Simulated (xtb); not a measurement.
Input for xtb:
```
$ xtb mol.xyz --gfn 2 --chrg 1 --opt vtight --json

# file mol.xyz
4

Cl    -0.89324360    -1.73062766     0.02859811
Ge     0.15278854     0.03145349     0.02945217
Cl    -0.91060210     1.72989224    -0.02996949
H      1.70656511     0.01893514    -0.03164442
```

Problem. What does this run give for the total energy at the end of the optimisation, HOMO-LUMO gap?

Solution. 
```
Property                                            Result
-------------------------------------------  -------------
total energy at the end of the optimisation  -11.157119 Ha
HOMO-LUMO gap                                      4.42 eV
```
